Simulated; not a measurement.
# Sn2Ge (model cell, started as cuprite): following an unstable mode, part 2 of 2

Which phase does Sn2Ge (model cell, started as cuprite) fall into along its unstable mode, and how much energy does it gain?

DFT LDA, scalar-relativistic, plane waves, PAW.

So far, highest frequency on the path or at a solved wavevector (cm⁻¹): step 2 (phonons on a q mesh) 256. Also lowest frequency on the path (cm⁻¹): step 2 -103.

The structure was built from a prototype and need not be the compound's stable phase.

### 5. Energy along the mode, all amplitudes (two of the runs are shown above)

An imaginary frequency means negative curvature, so the energy should fall and then rise again as anharmonic terms take over.

This step gave:

```
depth at the lowest point sampled  : 281.7 meV/atom
largest atomic shift at that point : 0.6 Å
```

The energy from the parent by largest atomic shift:

| largest atomic shift (Å) | energy from the parent (meV/atom) |
| --- | --- |
| 0.000 | 0 |
| 0.040 | -2.17 |
| 0.080 | -8.73 |
| 0.140 | -26.4 |
| 0.220 | -62.5 |
| 0.320 | -122 |
| 0.450 | -206 |
| 0.600 | -282 |

Displacement at unit largest shift by atom:

| atom | x (Å) | y (Å) | z (Å) | size |
| --- | --- | --- | --- | --- |
| Ge1 | -0.470 | 0.000 | -0.470 | 0.665 |
| Ge2 | 0.470 | 0.000 | 0.470 | 0.665 |
| Ge3 | -0.470 | 0.000 | -0.470 | 0.665 |
| Ge4 | 0.470 | 0.000 | 0.470 | 0.665 |
| Sn5 | 0.023 | -0.684 | 0.023 | 0.685 |
| Sn6 | -0.023 | 0.684 | -0.023 | 0.685 |
| Sn7 | 0.707 | 0.000 | 0.707 | 1.000 |
| Sn8 | -0.707 | 0.000 | -0.707 | 1.000 |
| Sn9 | 0.023 | 0.684 | 0.023 | 0.685 |
| Sn10 | -0.023 | -0.684 | -0.023 | 0.685 |
| Sn11 | 0.707 | 0.000 | 0.707 | 1.000 |
| Sn12 | -0.707 | 0.000 | -0.707 | 1.000 |

The lowest of the steps tried is the last one, at 0.6 Å, 282 meV/atom below the parent; the bottom of the well need not coincide with a step.

### 6. Relaxing from the distorted cell

Starting from the lowest point found, all atoms and the cell are let go, so that strain and other modes of the same symmetry can join in.

input.yaml reads:

```yaml
crystal:
  lattice:
    - [5.87551948, 5.87551948, 0.0]
    - [5.87551948, 0.0, 5.87551948]
    - [5.87551948, 0.0, -5.87551948]
  atoms:
    - { symbol: Ge, position: [0.0, -0.0479800826, 0.0] }
    - { symbol: Ge, position: [0.0, 0.5479800826, 0.5] }
    - { symbol: Ge, position: [0.5, 0.2020199174, 0.75] }
    - { symbol: Ge, position: [0.5, 0.7979800826, 0.25] }
    - { symbol: Sn, position: [0.1801306826, 0.1622741171, 0.9099346587] }
    - { symbol: Sn, position: [0.3198693174, 0.5877258829, 0.3400653413] }
    - { symbol: Sn, position: [0.75, 0.1972087758, 0.875] }
    - { symbol: Sn, position: [0.75, 0.5527912242, 0.375] }
    - { symbol: Sn, position: [0.3198693174, 0.5924047996, 0.8400653413] }
    - { symbol: Sn, position: [0.1801306826, 0.1575952004, 0.4099346587] }
    - { symbol: Sn, position: [0.75, 0.1972087758, 0.375] }
    - { symbol: Sn, position: [0.75, 0.5527912242, 0.875] }
kpoints:
  mp_grid: { grid: [6, 6, 6] }
hamiltonian:
  xc: lda
scf:
  occupations: { method: methfessel_paxton, width: 0.2 }
output:
  forces: true
  stress: true
  eigenvalues: true
relax:
  adjacent_minimum: "off"
  f_tol: 0.002
  max_steps: 120
  cell: { stress_tol: 0.03 }
```

Run with:

```console
dft run input.yaml --threads 8 --pin off --max-ram 14336MiB --backend cpu --events-out ev --progress --plain --runs-dir out
```

Numbers of over 12 decimals in the logs are rounded to 6 here.

What it wrote:

```text
[...]
Crystal: 12 atoms, lattice volume = 405.666 Å³
Basis set: ecut = 420 eV, 7823 PW (Γ)
Bands: 101, of which v1, the nominal top of the filled ones, is band 84 counted from 1 (83 counted from 0)
Symmetry: 8 space group operations
[...]
k-points: 46 of 216
[...]
SCF iter   1: F=—  HF=-63892.971201 eV  |F-HF|=—  |Δ(HF+E_count)|=         —  Δρ=5.30e-3  dr2=8.66e-2  ethr=1.77e-3  ⟨swp⟩=6.5  Hψ=19034  notcnv=0
[...]
SCF iter   7: F=-63892.935524 eV  HF=-63892.935524 eV  |F-HF|=3.77e-8  |Δ(HF+E_count)|=   7.76e-8  S|Δr|=    0.00e0  Δρ=3.08e-6  dr2=5.28e-8  ethr=5.95e-11  ⟨swp⟩=11.1  Hψ=22666  notcnv=0
SCF 1 converged in 7 iterations: F = -63892.935524 eV  dr2 = 5.28e-8
[...]
relax step   1: F+E_penalty+E_count = -63892.93552360 eV  Δ(F+E_penalty+E_count) = +0.000e0 eV  max|allowed force component| = 1.320e0 eV/Å  Δτ_max = 0.0000 Å  P = -2.354 GPa  Ω = 405.666 Å³  (7 SCF iters, dr2 threshold 1.00e-7 eV, accepted)
Crystal: 12 atoms, lattice volume = 382.136 Å³
Basis set: ecut = 420 eV, 7511 PW (Γ)
[...]
SCF iter   6: F=-63894.081344 eV  HF=-63894.081345 eV  |F-HF|=1.05e-6  |Δ(HF+E_count)|=   1.13e-5  S|Δr|=    0.00e0  Δρ=1.47e-5  dr2=9.80e-7  ethr=7.14e-10  ⟨swp⟩=6.6  Hψ=23687  notcnv=0
SCF 2 converged in 6 iterations: F = -63894.081344 eV  dr2 = 9.80e-7
[...]
relax step   2: F+E_penalty+E_count = -63894.08134393 eV  Δ(F+E_penalty+E_count) = -1.146e0 eV  max|allowed force component| = 5.761e-1 eV/Å  Δτ_max = 0.1947 Å  P = -0.617 GPa  Ω = 382.136 Å³  energy of the carried Pulay correction = +3.219e-3 eV  (6 SCF iters, dr2 threshold 1.20e-6 eV, accepted)
Crystal: 12 atoms, lattice volume = 371.620 Å³
Basis set: ecut = 420 eV, 7263 PW (Γ)
[...]
SCF iter   6: F=-63894.713029 eV  HF=-63894.713029 eV  |F-HF|=2.52e-7  |Δ(HF+E_count)|=   8.19e-6  S|Δr|=    0.00e0  Δρ=9.93e-6  dr2=5.28e-7  ethr=7.14e-10  ⟨swp⟩=6.5  Hψ=25035  notcnv=0
SCF 3 converged in 6 iterations: F = -63894.713029 eV  dr2 = 5.28e-7
relax step   3: F+E_penalty+E_count = -63894.71302895 eV  Δ(F+E_penalty+E_count) = -6.317e-1 eV  max|allowed force component| = 3.640e-1 eV/Å  Δτ_max = 0.1950 Å  P = +0.192 GPa  Ω = 371.620 Å³  energy of the carried Pulay correction = +4.721e-3 eV  (6 SCF iters, dr2 threshold 1.20e-6 eV, accepted)
[... from here on, the SCF cycles and remarks between the steps are left out ...]
relax step   4: F+E_penalty+E_count = -63895.25306080 eV  Δ(F+E_penalty+E_count) = -5.400e-1 eV  max|allowed force component| = 2.730e-1 eV/Å  Δτ_max = 0.1955 Å  P = +0.123 GPa  Ω = 369.054 Å³  energy of the carried Pulay correction = +5.094e-3 eV  (6 SCF iters, dr2 threshold 1.20e-6 eV, accepted)
relax step   5: F+E_penalty+E_count = -63895.68499724 eV  Δ(F+E_penalty+E_count) = -4.319e-1 eV  max|allowed force component| = 2.413e-1 eV/Å  Δτ_max = 0.1952 Å  P = -0.171 GPa  Ω = 366.942 Å³  energy of the carried Pulay correction = +5.402e-3 eV  (6 SCF iters, dr2 threshold 1.20e-6 eV, accepted)
relax step   6: F+E_penalty+E_count = -63896.02053758 eV  Δ(F+E_penalty+E_count) = -3.355e-1 eV  max|allowed force component| = 1.967e-1 eV/Å  Δτ_max = 0.1443 Å  P = -0.150 GPa  Ω = 354.874 Å³  energy of the carried Pulay correction = +7.199e-3 eV  (6 SCF iters, dr2 threshold 1.20e-6 eV, accepted)
relax step   7: F+E_penalty+E_count = -63896.27853745 eV  Δ(F+E_penalty+E_count) = -2.580e-1 eV  max|allowed force component| = 1.644e-1 eV/Å  Δτ_max = 0.1355 Å  P = +0.017 GPa  Ω = 341.903 Å³  energy of the carried Pulay correction = +9.194e-3 eV  (6 SCF iters, dr2 threshold 1.20e-6 eV, accepted)
relax step   8: F+E_penalty+E_count = -63896.49924712 eV  Δ(F+E_penalty+E_count) = -2.207e-1 eV  max|allowed force component| = 1.179e-1 eV/Å  Δτ_max = 0.1531 Å  P = +0.129 GPa  Ω = 329.217 Å³  energy of the carried Pulay correction = +1.121e-2 eV  (6 SCF iters, dr2 threshold 1.20e-6 eV, accepted)
relax step   9: F+E_penalty+E_count = -63896.52695092 eV  Δ(F+E_penalty+E_count) = -2.770e-2 eV  max|allowed force component| = 8.111e-2 eV/Å  Δτ_max = 0.1151 Å  P = +0.295 GPa  Ω = 324.254 Å³  energy of the carried Pulay correction = +1.202e-2 eV  (6 SCF iters, dr2 threshold 8.69e-7 eV, accepted)
relax step  10: F+E_penalty+E_count = -63896.54811380 eV  Δ(F+E_penalty+E_count) = -2.116e-2 eV  max|allowed force component| = 5.621e-2 eV/Å  Δτ_max = 0.0904 Å  P = -0.052 GPa  Ω = 328.052 Å³  energy of the carried Pulay correction = +1.140e-2 eV  (6 SCF iters, dr2 threshold 1.20e-6 eV, accepted)
relax step  11: F+E_penalty+E_count = -63896.54810728 eV  Δ(F+E_penalty+E_count) = +6.518e-6 eV  max|allowed force component| = 9.830e-2 eV/Å  Δτ_max = 0.0590 Å  P = -0.249 GPa  Ω = 330.475 Å³  energy of the carried Pulay correction = +1.101e-2 eV  (6 SCF iters, dr2 threshold 1.97e-7 eV, accepted)
relax step  12: F+E_penalty+E_count = -63896.55831687 eV  Δ(F+E_penalty+E_count) = -1.021e-2 eV  max|allowed force component| = 3.826e-2 eV/Å  Δτ_max = 0.0449 Å  P = +0.062 GPa  Ω = 329.349 Å³  energy of the carried Pulay correction = +1.119e-2 eV  (6 SCF iters, dr2 threshold 6.95e-7 eV, accepted)
relax step  13: F+E_penalty+E_count = -63896.55863108 eV  Δ(F+E_penalty+E_count) = -3.142e-4 eV  max|allowed force component| = 2.414e-2 eV/Å  Δτ_max = 0.0397 Å  P = +0.042 GPa  Ω = 329.645 Å³  energy of the carried Pulay correction = +1.115e-2 eV  (7 SCF iters, dr2 threshold 9.15e-8 eV, accepted)
relax step  14: F+E_penalty+E_count = -63896.56556759 eV  Δ(F+E_penalty+E_count) = -6.937e-3 eV  max|allowed force component| = 1.859e-2 eV/Å  Δτ_max = 0.0374 Å  P = +0.025 GPa  Ω = 330.753 Å³  energy of the carried Pulay correction = +1.097e-2 eV  (6 SCF iters, dr2 threshold 2.28e-7 eV, accepted)
relax step  15: F+E_penalty+E_count = -63896.57329849 eV  Δ(F+E_penalty+E_count) = -7.731e-3 eV  max|allowed force component| = 1.607e-2 eV/Å  Δτ_max = 0.1109 Å  P = +0.064 GPa  Ω = 333.227 Å³  energy of the carried Pulay correction = +1.057e-2 eV  (7 SCF iters, dr2 threshold 9.63e-8 eV, accepted)
relax step  16: F+E_penalty+E_count = -63896.59191483 eV  Δ(F+E_penalty+E_count) = -1.862e-2 eV  max|allowed force component| = 9.323e-2 eV/Å  Δτ_max = 0.1876 Å  P = +0.088 GPa  Ω = 337.461 Å³  energy of the carried Pulay correction = +9.894e-3 eV  (8 SCF iters, dr2 threshold 5.51e-8 eV, accepted)
relax step  17: F+E_penalty+E_count = -63896.71626535 eV  Δ(F+E_penalty+E_count) = -1.244e-1 eV  max|allowed force component| = 1.412e-1 eV/Å  Δτ_max = 0.1941 Å  P = -0.175 GPa  Ω = 342.709 Å³  energy of the carried Pulay correction = +9.068e-3 eV  (6 SCF iters, dr2 threshold 8.41e-7 eV, accepted)
relax step  18: F+E_penalty+E_count = -63896.83631695 eV  Δ(F+E_penalty+E_count) = -1.201e-1 eV  max|allowed force component| = 2.837e-1 eV/Å  Δτ_max = 0.1949 Å  P = -0.309 GPa  Ω = 346.140 Å³  energy of the carried Pulay correction = +8.535e-3 eV  (6 SCF iters, dr2 threshold 1.20e-6 eV, accepted)
relax step  19: F+E_penalty+E_count = -63896.94262774 eV  Δ(F+E_penalty+E_count) = -1.063e-1 eV  max|allowed force component| = 3.125e-1 eV/Å  Δτ_max = 0.1952 Å  P = +0.053 GPa  Ω = 345.335 Å³  energy of the carried Pulay correction = +8.660e-3 eV  (7 SCF iters, dr2 threshold 1.20e-6 eV, accepted)
relax step  20: F+E_penalty+E_count = -63896.98340528 eV  Δ(F+E_penalty+E_count) = -4.078e-2 eV  max|allowed force component| = 4.636e-2 eV/Å  Δτ_max = 0.0657 Å  P = -0.134 GPa  Ω = 344.566 Å³  energy of the carried Pulay correction = +8.779e-3 eV  (6 SCF iters, dr2 threshold 1.20e-6 eV, accepted)
relax step  21: F+E_penalty+E_count = -63896.98426982 eV  Δ(F+E_penalty+E_count) = -8.645e-4 eV  max|allowed force component| = 3.493e-2 eV/Å  Δτ_max = 0.0373 Å  P = +0.127 GPa  Ω = 344.272 Å³  energy of the carried Pulay correction = +8.825e-3 eV  (6 SCF iters, dr2 threshold 7.39e-7 eV, accepted)
relax step  22: F+E_penalty+E_count = -63896.99113643 eV  Δ(F+E_penalty+E_count) = -6.867e-3 eV  max|allowed force component| = 4.874e-3 eV/Å  Δτ_max = 0.0164 Å  P = +0.016 GPa  Ω = 344.299 Å³  energy of the carried Pulay correction = +8.820e-3 eV  (5 SCF iters, dr2 threshold 6.10e-7 eV, accepted)
relax step  23: F+E_penalty+E_count = -63896.99114634 eV  Δ(F+E_penalty+E_count) = -9.908e-6 eV  max|allowed force component| = 9.478e-4 eV/Å  Δτ_max = 0.0015 Å  P = -0.002 GPa  Ω = 344.398 Å³  energy of the carried Pulay correction = +8.805e-3 eV  (6 SCF iters, dr2 threshold 1.48e-9 eV, accepted)
[...]
SCF iter   6: F=-63896.984971 eV  HF=-63896.984971 eV  |F-HF|=7.28e-12  |Δ(HF+E_count)|=  7.28e-11  S|Δr|=    0.00e0  Δρ=6.82e-8  dr2=2.47e-11  ethr=1.00e-12  ⟨swp⟩=7.2  Hψ=20309  notcnv=0
SCF 24 converged in 6 iterations: F = -63896.984971 eV  dr2 = 2.47e-11
relax step  24: F+E_penalty+E_count = -63896.98497078 eV  Δ(F+E_penalty+E_count) = +6.176e-3 eV  max|allowed force component| = 5.961e-4 eV/Å  Δτ_max = 0.0000 Å  P = -0.004 GPa  Ω = 344.398 Å³  stress off target by 1.32e-2 GPa  SCF on the basis re-selected at this cell (its energy is not comparable with the rows above)  (6 SCF iters)
basis re-selected at this cell: Δ(F+E_penalty+E_count) = +6.176e-3 eV, ΔP = -0.003 GPa vs the last step (what re-selecting the basis moved, of the pressure what is left beyond the Pulay correction that the steps carried, after the strain that the cell walked since its last selection, with what the two solves' SCF thresholds leave and, on support functions, any second-order correction that the steps lacked; it is no measure of the basis error at this ecutwfc). The dense FFT grid was sized anew with the basis: this SCF ran on 54×48×60 points, the steps before it on 60×60×60, so part of this shift can come from that change (see relax.cell in the input reference). [rest of the remark cut]
SCF converged after 6 iterations
[...]
Free energy (F): -63896.984971 eV
[...]
Internal energy: -63896.986400 eV  (E = F + TS)
E sigma→0 (E₀):  -63896.985328 eV
Entropy (-TS):   0.001429 eV (0.119 meV/atom)
Fermi energy:    8.135030 eV
[...]
--- Forces (eV/Å), atoms counted from 1 ---
  atom   1  Ge    -0.00007732    -0.00038124    -0.00007732
  atom   2  Ge     0.00007732    -0.00038124     0.00007732
  atom   3  Ge    -0.00007732     0.00038124    -0.00007732
  atom   4  Ge     0.00007732     0.00038124     0.00007732
  atom   5  Sn     0.00006484    -0.00059610     0.00006484
  atom   6  Sn    -0.00006484     0.00059610    -0.00006484
  atom   7  Sn     0.00021874    -0.00000000     0.00021874
  atom   8  Sn    -0.00021874     0.00000000    -0.00021874
  atom   9  Sn     0.00006484     0.00059610     0.00006484
  atom  10  Sn    -0.00006484    -0.00059610    -0.00006484
  atom  11  Sn     0.00021874    -0.00000000     0.00021874
  atom  12  Sn    -0.00021874     0.00000000    -0.00021874
  max |Σ_I F_I| component: 7.16e-18 eV/Å
--- Stress (GPa, compression-positive) ---
       -0.008187       0.000000      -0.004975
        0.000000       0.003096      -0.000000
       -0.004975      -0.000000      -0.008187
  P = ⅓ Tr σ = -0.0044 GPa (-0.044 kbar)
--- Band table (eV; the first three rows and the last of 46) ---
  k-point 0: bands = [... 80 lower, 7.4397, 8.1098, 8.2955, 8.4162, 8.9792, 9.3646, 9.5114, 9.6711, ... 13 higher]
  k-point 1: bands = [... 80 lower, 7.0624, 7.9577, 8.1386, 8.4118, 8.8568, 9.2659, 9.8375, 9.8496, ... 13 higher]
  k-point 2: bands = [... 80 lower, 7.3862, 7.3935, 7.5731, 7.5774, 8.0940, 8.5691, 10.0198, 10.2510, ... 13 higher]
  k-point 45: bands = [... 80 lower, 6.7364, 7.0572, 7.6889, 7.8824, 8.3456, 8.4272, 9.5773, 9.6675, ... 13 higher]
--- Relaxed structure (23 steps of the walk, 23 accepted, 1 SCFs on fresh bases) ---
  F+E_penalty+E_count = -63896.98497078 eV   max|allowed force component| = 5.961e-4 eV/Å   (the final SCF, on the basis selected at the relaxed cell)
  cell:  # Å, volume = 344.3976 Å³
    - [5.404488, 5.920004, -0.347665]
    - [5.056822, 0, 5.056822]
    - [5.752153, 0, -5.752153]
  atoms:
    - { symbol: Ge, position: [0.024535, 0.040404, -0.012267] }
    - { symbol: Ge, position: [0.024535, 0.435061, 0.487733] }
    - { symbol: Ge, position: [0.475465, 0.314939, 0.762267] }
    - { symbol: Ge, position: [0.475465, 0.709596, 0.262267] }
    - { symbol: Sn, position: [0.058421, 0.393626, 0.970790] }
    - { symbol: Sn, position: [0.441579, 0.356374, 0.279210] }
    - { symbol: Sn, position: [0.750000, 0.071265, 0.875000] }
    - { symbol: Sn, position: [0.750000, 0.678735, 0.375000] }
    - { symbol: Sn, position: [0.441579, 0.702047, 0.779210] }
    - { symbol: Sn, position: [0.058421, 0.047953, 0.470790] }
    - { symbol: Sn, position: [0.750000, 0.071265, 0.375000] }
    - { symbol: Sn, position: [0.750000, 0.678735, 0.875000] }
```

Wall time 7.4 min (8 threads of Arm Neoverse V2, shared host); peak memory 2.7 GiB; 58 min of CPU time.

Step by step (22 of 24):

| step | energy less that of the first step (eV) | largest force component (eV/Å) | pressure (GPa) | volume (Å³) |
| --- | --- | --- | --- | --- |
| 1 | 0.0000 | 1.3203 | -2.35 | 405.67 |
| 2 | -1.1458 | 0.5761 | -0.62 | 382.14 |
| 3 | -1.7775 | 0.3640 | 0.19 | 371.62 |
| 4 | -2.3175 | 0.2730 | 0.12 | 369.05 |
| 5 | -2.7495 | 0.2413 | -0.17 | 366.94 |
| 6 | -3.0850 | 0.1967 | -0.15 | 354.87 |
| 8 | -3.5637 | 0.1179 | 0.13 | 329.22 |
| 9 | -3.5914 | 0.0811 | 0.30 | 324.25 |
| 10 | -3.6126 | 0.0562 | -0.05 | 328.05 |
| 11 | -3.6126 | 0.0983 | -0.25 | 330.48 |
| 12 | -3.6228 | 0.0383 | 0.06 | 329.35 |
| 13 | -3.6231 | 0.0241 | 0.04 | 329.65 |
| 14 | -3.6300 | 0.0186 | 0.02 | 330.75 |
| 15 | -3.6378 | 0.0161 | 0.06 | 333.23 |
| 16 | -3.6564 | 0.0932 | 0.09 | 337.46 |
| 17 | -3.7807 | 0.1412 | -0.18 | 342.71 |
| 19 | -4.0071 | 0.3125 | 0.05 | 345.33 |
| 20 | -4.0479 | 0.0464 | -0.13 | 344.57 |
| 21 | -4.0487 | 0.0349 | 0.13 | 344.27 |
| 22 | -4.0556 | 0.0049 | 0.02 | 344.30 |
| 23 | -4.0556 | 0.0009 | 0.00 | 344.40 |
| 24* | -4.0494 | 0.0006 | 0.00 | 344.40 |

Relaxation steps marked * repeat the geometry before them on a plane-wave basis chosen anew for their cell, so energy and pressure can jump there. Other such steps can lie between the rows shown.

Forces are held to the 8 operations that the run works with; a distortion that breaks them can't arise in this run.

| cell as run | before | after | change |
| --- | --- | --- | --- |
| a (Å) | 8.309 | 8.023 | -3.4 % |
| b (Å) | 8.309 | 7.151 | -13.9 % |
| c (Å) | 8.309 | 8.135 | -2.1 % |
| β (°) | 60.00 | 59.54 | -0.8 % |
| γ (°) | 60.00 | 63.53 | +5.9 % |
| volume (Å³/atom) | 33.81 | 28.70 | -15.1 % |

The atoms that moved most (Å, as changes of fractional coordinates times the final cell):

| atom | dx | dy | dz | length |
| --- | --- | --- | --- | --- |
| Sn6 | -0.862 | 0.721 | -0.862 | 1.416 |
| Sn9 | 0.862 | 0.721 | 0.862 | 1.416 |
| Sn10 | -0.862 | -0.721 | -0.862 | 1.416 |
| Sn5 | 0.862 | -0.721 | 0.862 | 1.416 |
| Sn8 | 0.637 | 0.000 | 0.637 | 0.901 |
| Sn12 | 0.637 | 0.000 | 0.637 | 0.901 |
| Sn7 | -0.637 | 0.000 | -0.637 | 0.901 |
| Sn11 | -0.637 | 0.000 | -0.637 | 0.901 |

Final coordinates:

```xyz
12
Lattice="5.4045 5.9200 -0.3477 5.0568 0.0000 5.0568 5.7522 0.0000 -5.7522" Properties=species:S:1:pos:R:3 pbc="T T T"
Ge    0.2664    0.1452    0.2664
Ge    5.1381    0.1452   -0.6140
Ge    8.5469    2.8148   -2.9574
Ge    7.6665    2.8148    1.9144
Sn    7.8904    0.3458   -3.6139
Sn    5.7947    2.6142    0.0425
Sn    9.4469    4.4400   -4.9335
Sn    9.6427    4.4400    1.0144
Sn   10.4188    2.6142   -1.0855
Sn    3.2663    0.3458   -2.4859
Sn    6.5708    4.4400   -2.0574
Sn   12.5187    4.4400   -1.8616
```

Numbers from this step:

```yaml
pressure: -0.004426 GPa
volume_per_atom: 28.70 Å³
```

The distorted start has space group Ibam; the relaxation ends in Ibam.

### 7. Summary of results

```yaml
unstable_mode_of_the_parent: q = (-0.5, -0.5, -0.5), 103i cm⁻¹
depth_at_the_lowest_point_sampled: 282 meV/atom
largest_atomic_shift_at_that_point: 0.6 Å
space_group_reached_within_0p01_a: Ibam
energy_gained_over_the_parent_first_relaxation_on_the_mesh_of_the_frozen_mode: 619 meV/atom
volume_per_atom_phase_reached: 28.7 Å³
```

What this shows: From this start the structure relaxes into Ibam, 619 meV/atom below the parent. At the parent's cell the well is 281.7 meV/atom deep on the steps tried, with its lowest point at a shift of 0.6 Å. That is the last step tried, so the steps alone don't bracket the bottom of the well. Relaxing atoms and cell changes the gain by +337.47 meV/atom against the lowest step (energies at zero smearing). The frozen pattern makes up only 0 % of the final shifts of the atoms, so other modes or strain give most of the change. The modes of the phase reached were not computed on this path. Of the 6 patterns followed to their end from this parent, this one reaches the lowest energy. Each path keeps the symmetry of its pattern, so a lower phase may lie along a pattern not tried. With no gap, or one that is small against the smearing, the frequencies hang on the k mesh and the smearing, most of all near Kohn anomalies. The volume moved by more than a tenth on the k mesh of the start, so the energy gain is rough. Spin-orbit coupling is left out, which can matter for the heavy elements here. The starting cell was built on a prototype and not taken from a measurement, so the phase need not exist.

[Logs are printed without paths, hosts, clocks, repeated set-up lines and the standing remarks that a program may print on its own settings, such as how far it seeks lower states.]

[Hosts, paths, dates, database ids (printed as entryN), source tags and the programs' standing remarks are cut or masked in the printed files.]
